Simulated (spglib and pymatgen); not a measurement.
**NaFeF3 in Cmcm**

Space group Cmcm (No. 63); a = 3.1076 Å, b = 10.1349 Å, c = 7.3093 Å, α = β = γ = 90.00°

```tsv
atom	site	symmetry	x	y	z
Na	4c	m2m	0.0000	0.2483	0.2500
Fe	4a	2/m..	0.0000	0.0000	0.0000
F	4c	m2m	0.0000	0.0858	0.7500
F	8f	m..	0.0000	0.6316	0.0581
```

What layers does a cut along (110) meet, and what is the surface unit cell?

Surface mesh 5.300 Å × 7.309 Å, angle 90.0°, area 38.74 Å². The stacking repeats (up to a lateral shift) every 2.971 Å. Layers (atoms within 0.1 Å grouped), per mesh:

```tsv
layer	height (Å)	atoms	formal charge	gap to next (Å)
1	0.00	F2	-2	0.36
2	0.36	Na	+1	0.48
3	0.84	F	-1	0.25
4	1.09	Fe2	+4	0.25
5	1.35	F	-1	0.48
6	1.83	Na	+1	0.36
7	2.19	F2	-2	0.78
```

With formal charges Na +1, Fe +2, F -1: the layers are charged, but a repeat unit that starts at layer 1 has no dipole, Tasker type II (non-polar for that cut).

Structure: Materials Project mp-1078217, relaxed with DFT. Analysis: spglib and pymatgen, 0.01 Å.
